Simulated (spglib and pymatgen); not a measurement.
**CaTi4(CuO4)3 in Im-3**

Space group Im-3 (No. 204); a = b = c = 7.4601 Å, α = β = γ = 90.00°

```
atom  site  symmetry       x       y       z
----  ----  --------  ------  ------  ------
Ca      2a      m-3.  0.0000  0.0000  0.0000
Ti      8c      .-3.  0.2500  0.2500  0.2500
Cu      6b     mmm..  0.0000  0.0000  0.5000
O      24g       m..  0.0000  0.3027  0.1772
```

### Question
Expand the sites to the full conventional cell.

### Answer
40 atoms, in fractional coordinates:

```
atom       x       y       z
----  ------  ------  ------
Ca    0.0000  0.0000  0.0000
Ca    0.5000  0.5000  0.5000
Ti    0.2500  0.2500  0.2500
Ti    0.2500  0.2500  0.7500
Ti    0.2500  0.7500  0.2500
Ti    0.2500  0.7500  0.7500
Ti    0.7500  0.2500  0.2500
Ti    0.7500  0.2500  0.7500
Ti    0.7500  0.7500  0.2500
Ti    0.7500  0.7500  0.7500
Cu    0.0000  0.0000  0.5000
Cu    0.0000  0.5000  0.0000
Cu    0.0000  0.5000  0.5000
Cu    0.5000  0.0000  0.0000
Cu    0.5000  0.0000  0.5000
Cu    0.5000  0.5000  0.0000
O     0.0000  0.3027  0.1772
O     0.0000  0.3027  0.8228
O     0.0000  0.6973  0.1772
O     0.0000  0.6973  0.8228
O     0.1772  0.0000  0.3027
O     0.1772  0.0000  0.6973
O     0.1973  0.3228  0.5000
O     0.1973  0.6772  0.5000
O     0.3027  0.1772  0.0000
O     0.3027  0.8228  0.0000
O     0.3228  0.5000  0.1973
O     0.3228  0.5000  0.8027
O     0.5000  0.1973  0.3228
O     0.5000  0.1973  0.6772
O     0.5000  0.8027  0.3228
O     0.5000  0.8027  0.6772
O     0.6772  0.5000  0.1973
O     0.6772  0.5000  0.8027
O     0.6973  0.1772  0.0000
O     0.6973  0.8228  0.0000
O     0.8027  0.3228  0.5000
O     0.8027  0.6772  0.5000
O     0.8228  0.0000  0.3027
O     0.8228  0.0000  0.6973
```

Coordinates from mp-22592 of the Materials Project (computed, not measured). By spglib and pymatgen, symprec 0.01 Å.
